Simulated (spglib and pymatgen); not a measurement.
## Nd3InN in Pm-3m

Space group Pm-3m (No. 221); a = 5.0283 Å, b = 5.0283 Å, c = 5.0283 Å, α = 90.00°, β = 90.00°, γ = 90.00°

```csv
atom,site,symmetry,x,y,z
Nd,3c,4/mm.m,0.0000,0.5000,0.5000
In,1a,m-3m,0.0000,0.0000,0.0000
N,1b,m-3m,0.5000,0.5000,0.5000
```

Q: Decompose the zone-centre vibrations into irreducible representations and say which are IR or Raman active.

A: Point group m-3m, 5 atoms in the primitive cell, 15 modes. Γ = 4T1u + T2u. Acoustic: T1u. IR active: 3T1u. Raman active: none. Silent: T2u. (Labels as in phonopy's character tables, standard setting.)

Coordinates from mp-21022 of the Materials Project (computed, not measured). (spglib and pymatgen; tolerance 0.01 Å.)
